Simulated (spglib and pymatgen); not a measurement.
A powder of Tm(Mo3S4)2 is trigonal.

Simulated powder pattern, Cu Kα, λ = 1.54184 Å (kinematic, ideal powder, no thermal factors, no anomalous dispersion; the 18 strongest lines at most, above 1 %, up to 2θ = 90°):

```csv
2θ (°),I/Imax (%)
13.65,68
19.29,80
19.42,70
23.61,31
23.81,41
30.75,27
30.91,88
33.89,71
41.54,65
41.91,100
44.07,74
44.25,42
46.47,93
50.92,22
60.60,33
64.05,25
71.49,22
79.65,21
```

**Question.** What lattice and cell parameters give these lines?

**Answer.** Centring R, a = b = 9.1429 Å, c = 11.3038 Å, α = β = 90.00°, γ = 120.00°. Lines: 13.65° (1 0 -1 1), 19.29° (0 1 -1 2), 19.42° (1 1 -2 0), 23.61° (0003), 23.81° (0 2 -2 1), 30.75° (1 1 -2 3)+(2 -1 -1 3), 30.91° (2 1 -3 1)+(3 -1 -2 1), 33.89° (1 2 -3 2)+(3 -2 -1 2), 41.54° (0 1 -1 5), 41.91° (1 3 -4 1)+(4 -3 -1 1), 44.07° (3 -1 -2 4)+(2 1 -3 4), 44.25° (4 -1 -3 2)+(3 1 -4 2), 46.47° (2 2 -4 3)+(4 -2 -2 3), 50.92° (3 2 -5 1)+(5 -2 -3 1), 60.60° (5 -2 -3 4)+(3 2 -5 4), 64.05° (2 2 -4 6)+(4 -2 -2 6), 71.49° (6 0 -6 0), 79.65° (6 -5 -1 5)+(1 5 -6 5). The structure behind the pattern has space group R-3, hexagonal axes (No. 148); the lines alone need not fix it.

Structure: Materials Project mp-1103493, relaxed with DFT. By spglib and pymatgen, symprec 0.01 Å.
